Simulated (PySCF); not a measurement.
C4H5ClSi, SMILES C=CC#C[SiH2]Cl. Atoms are numbered in the order given.

```xyz
11

C     -3.4729    -0.9365     1.0640
C     -2.6354    -1.4980     0.1751
C     -1.3323    -1.0087    -0.1178
C     -0.2089    -0.6044    -0.3843
Si     1.4608     0.0073    -0.7716
Cl     1.8845     1.6835     0.3851
H     -3.1907    -0.0447     1.6291
H     -4.4629    -1.3620     1.2437
H     -2.9486    -2.3931    -0.3762
H      2.4703    -1.0361    -0.4611
H      1.5407     0.3999    -2.2011
```
Charge 0, spin multiplicity 1.

Coordinates come from a B3LYP-D3(BJ)/def2-SVP optimisation. This is a generated structure with no PubChem entry under its InChIKey; it may be hypothetical.

Two levels are set side by side: PBE/pcSseg-1 (PySCF) and B3LYP/pcSseg-1 (PySCF). GIAO shifts against HCl (³⁵Cl), TMS (²⁹Si), TMS (¹H), TMS (¹³C) at the same level; non-relativistic, no solvent, atoms listed together averaged. Without spin–orbit terms, shifts of atoms bonded to Cl or Br come out too high at both levels. Differences are taken from unrounded values.

| quantity | B3LYP | PBE | PBE minus B3LYP |
|---|---|---|---|
| δ(¹³C) of C1 (ppm) | 143.7 | 141.4 | -2.3 |
| δ(¹³C) of C2 (ppm) | 126.6 | 124.6 | -2.0 |
| δ(¹³C) of C3 (ppm) | 116.9 | 118.8 | 1.8 |
| δ(¹³C) of C4 (ppm) | 96.9 | 97.6 | 0.8 |
| δ(²⁹Si) of Si5 (ppm) | -43.6 | -42.5 | 1.1 |
| δ(³⁵Cl) of Cl6 (ppm) | -28.6 | -17.8 | 10.8 |
| δ(¹H) of H9 (ppm) | 6.20 | 6.30 | 0.10 |
| δ(¹H) of H10, H11 (ppm) | 5.44 | 5.73 | 0.29 |

Rough cost on one machine, each run with all the roots and properties that it gave: B3LYP against PBE within a factor of 2.
